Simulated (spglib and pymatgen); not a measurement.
This cell was written in a non-standard basis with a shifted origin.

```xyz
29
Lattice="6.0928 0.0000 6.0928 0.0000 0.0000 -12.1855 6.0928 6.0928 12.1855" Properties=species:S:1:pos:R:3 pbc="T T T"
Pd     2.3876     2.3514    -1.3370
Pd     9.1572     3.7776     2.1922
Pd     5.6280     2.3514     4.7558
Pd     4.9512     3.7776    -2.0138
Pd     7.0542     5.8806     2.1922
Pd     5.6280     5.2038     4.7558
Pd     7.0542     5.8806    10.1717
Pd     7.0542     1.6747     2.1922
Pd     5.6280     5.2038     7.6082
Pd     8.4804     5.2038     7.6082
Pd     2.3876     2.3514     1.5154
Pd     9.1572     5.8806    12.2747
Pd     3.0644     1.6747    -6.0036
Pd    11.0440     5.8806     6.1820
Pd     8.4804     5.2038     4.7558
Pd     5.6280     2.3514     7.6082
Pd     9.1572     3.7776    10.1717
Pd     7.0542     1.6747    -2.0138
Pd     4.9512     1.6747     0.0892
Pd     4.9512     3.7776     2.1922
Si     3.7979     3.7776     0.0892
Si     0.9614     0.5213    -6.0036
Si     0.9614     0.9412     0.0892
Si     7.0542     3.7776     3.3455
Si     4.2178     3.7776     6.1820
Si     7.0542     3.7776     9.0184
Tm     7.0542     3.7776     0.0892
Tm     4.0078     0.7313    -2.9572
Tm     4.0078     0.7313     3.1356
```

Question: Reduce this cell to its standard setting and name the space group.

Answer: Cubic, point group m-3m, Pearson symbol cF116; the primitive cell holds 29 atoms. Sites, in one of the equivalent choices of origin:

Space group Fm-3m (No. 225); a = b = c = 12.186 Å, α = β = γ = 90.00°

```csv
atom,site,symmetry,x,y,z
Tm,8c,-43m,0.2500,0.2500,0.2500
Tm,4b,m-3m,0.5000,0.5000,0.5000
Si,24e,4m.m,0.0000,0.0000,0.2328
Pd,32f,.3m,0.1170,0.1170,0.1170
Pd,48i,m.m2,0.1726,0.1726,0.5000
```

The structure is the DFT-relaxed one (GGA, GGA+U or r2SCAN) of Materials Project entry mp-1208056. Analysis: spglib and pymatgen, 0.01 Å.
